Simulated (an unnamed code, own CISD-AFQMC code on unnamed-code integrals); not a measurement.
H2BO, SMILES `[BH-]O` (lower singlet; H–B–O–H torsion 180°) (charge -1, multiplicity 1). This singlet lies 0.67 eV below the relaxed triplet at the level frozen-core CCSD(T)/aug-cc-pVTZ // B3LYP-D3(BJ)/def2-TZVPD (unnamed code).

Z-matrix (Å, degrees):
```
B
O 1 1.4092
H 2 0.9558 1 106.34
H 1 1.2456 2 106.06 3 -179.98
```
Charge -1, spin multiplicity 1.

Frozen-core energies in aug-cc-pVDZ from the unnamed code at a geometry from B3LYP-D3(BJ)/def2-TZVPD; the HF reference has <S^2> = 0.00 (restricted, and unstable towards unrestricted orbitals) and the T1 diagnostic is 0.023.

```tsv
level	energy (Ha)
HF	-100.65821
MP2	-100.96449
CCSD	-100.98491
CCSD(T)	-100.99609
```

**Question.** Estimate the energies of CCSDT, phaseless AFQMC, CISD trial (own CISD-AFQMC code on the unnamed code integrals; ±0.39 mHa) and CCSDT(Q), and give each level's difference from CCSDT(Q).

**Answer.** 
```tsv
level	energy (Ha)	difference from CCSDT(Q) (mHa)
MP2	-100.96449	33.35
CCSD	-100.98491	12.92
CCSD(T)	-100.99609	1.75
CCSDT	-100.99689	0.95
phaseless AFQMC, CISD trial (own CISD-AFQMC code on the unnamed code integrals; ±0.39 mHa)	-100.99784	-0.01
CCSDT(Q)	-100.99783	0.00
```
